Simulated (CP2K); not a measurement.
2-borylpyrimidine has these distinct C atoms: C2 (bonded to B and 2 N), C4 (bonded to C, N and H) and C5 (bonded to 2 C and H).

```xyz
12

B     2.4399   -0.2152   -0.2720
C     0.8920   -0.0789   -0.0996
N     0.1349   -1.2032   -0.2479
C    -1.1894   -1.0689   -0.0962
C    -1.7875    0.1577    0.2001
C    -0.9358    1.2556    0.3334
N     0.3929    1.1562    0.1881
H     3.1262    0.7542   -0.1496
H     2.9078   -1.2846   -0.5232
H    -1.7882   -1.9759   -0.2169
H    -2.8660    0.2527    0.3210
H    -1.3270    2.2504    0.5628
```

Their partial C K spectra (CP2K XAS_TDP, all-electron GAPW, PBEh(45%), aug-cc-pVDZ, TDA, GW2X-corrected core level, no relativity) are given in random order, each times the number of alike atoms.

Gaussian full width 0.5 eV, oscillator strength per eV, alike atoms added, rows of zeros left out:

```csv
E (eV),curve 1,curve 2,curve 3
285.75,0.001,0.000,0.000
286.00,0.013,0.000,0.001
286.25,0.058,0.000,0.014
286.50,0.062,0.000,0.066
286.75,0.017,0.002,0.076
287.00,0.001,0.040,0.022
287.25,0.000,0.171,0.002
287.50,0.000,0.186,0.000
287.75,0.000,0.051,0.000
288.00,0.000,0.004,0.000
289.25,0.008,0.000,0.000
289.50,0.037,0.000,0.000
289.75,0.043,0.000,0.001
290.00,0.012,0.000,0.007
290.25,0.001,0.000,0.023
290.50,0.000,0.000,0.026
290.75,0.000,0.000,0.021
291.00,0.000,0.005,0.010
291.25,0.000,0.030,0.002
291.50,0.001,0.044,0.004
291.75,0.001,0.022,0.009
292.00,0.002,0.012,0.008
292.25,0.004,0.010,0.005
292.50,0.005,0.014,0.004
292.75,0.005,0.016,0.010
293.00,0.003,0.023,0.019
293.25,0.004,0.021,0.012
293.50,0.016,0.008,0.003
293.75,0.028,0.007,0.001
294.00,0.019,0.026,0.002
294.25,0.012,0.035,0.007
294.50,0.022,0.020,0.016
294.75,0.023,0.010,0.017
295.00,0.022,0.020,0.012
295.25,0.016,0.029,0.008
295.50,0.022,0.025,0.017
295.75,0.027,0.017,0.028
296.00,0.010,0.017,0.018
```

**Question.** Which curve belongs to which atom?

Curve 1: C2 (bonded to B and 2 N), leading line at 286.39 eV (f = 0.038 an atom), ionisation energy 293.03 eV, term value 6.64 eV. Curve 2: C4 (bonded to C, N and H), leading line at 287.39 eV (f = 0.057 an atom), ionisation energy 293.60 eV, term value 6.21 eV. Curve 3: C5 (bonded to 2 C and H), leading line at 286.65 eV (f = 0.045 an atom), ionisation energy 292.67 eV, term value 6.02 eV. The leading line of an atom is its first one with 35 % of the strongest within 2.5 eV of its lowest line over the strength cut. A line lies at the core ionisation energy, which rises as an atom loses charge to its neighbours or to a π system, less the term value, which is large for a low π* or σ* orbital with weight on that atom.

Cost of the run (CP2K, core-level spectrum, PBEh(45%), all-electron, C4H5BN2, 12 atoms, basis aug-cc-pVDZ): 35 s of wall time on 2 threads of Arm Neoverse V2, shared host.

[Banner, clock and machine lines of the logs are left out without a mark of their own.]

[Logs are printed without paths, hosts, clocks, repeated set-up lines and the standing remarks that a program may print on its own settings, such as how far it seeks lower states.]

[Hosts, paths, dates, database ids (printed as entryN), source tags and the programs' standing remarks are cut or masked in the printed files.]
